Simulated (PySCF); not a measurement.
Gas-phase reaction: 4 PH → P₂ + 2 PH₂

Energies from PySCF (xtb for GFN2), thermal terms from the rigid-rotor harmonic-oscillator model, ideal gas at 1 bar. † marks an energy on the PBE0/def2-TZVP geometry and frequencies; other levels use their own. MP2 and CCSD(T) freeze the core. 6-31G* has spherical d functions here. Open shells (unrestricted): PH (multiplicity 3), PH₂ (multiplicity 2); the rest are closed-shell singlets. GFN2 has no spin-polarisation term. B3LYP is the form with VWN-RPA correlation. PH₂: computed as isolated molecules; such fragments, hydroxides, amides, oligomers or adducts are transient or little studied in the gas. MP2 isn't extrapolated to the basis-set limit; its ΔH°(298 K) is -466.3 kJ in def2-SVP and -522.4 kJ in def2-TZVPP. CCSD(T) isn't extrapolated to the basis-set limit; its ΔH°(298 K) is -446.8 kJ in def2-SVP and -493.5 kJ in def2-TZVPP. The harmonic model lacks anharmonicity and excited electronic states, which grow with temperature; levels with a mode under 35 cm⁻¹ are left out.

| level | ΔE electronic, kJ | ΔH°(298 K), kJ | ΔS°(298 K), J/K | ΔG°(800 K), kJ |
|---|---|---|---|---|
| B3LYP/def2-TZVP† | -522 | -509 | -141 | -393 |
| CCSD(T)/def2-SVP† | -460 | -447 | -141 | -331 |
| GFN2-xTB | -685 | -671 | -141 | -555 |
| HF/6-31G* | -167 | -152 | -142 | -35 |
| HF/def2-TZVP† | -200 | -187 | -141 | -71 |
| M06-2X/def2-TZVP† | -535 | -522 | -141 | -406 |
| MP2/def2-SVP† | -479 | -466 | -141 | -350 |
| PBE0/def2-QZVP† | -509 | -496 | -141 | -380 |
| PBE0/def2-SVP† | -494 | -481 | -141 | -365 |
ΔH° is lowest at GFN2-xTB and highest at HF/6-31G*. No reference value is set beside these.
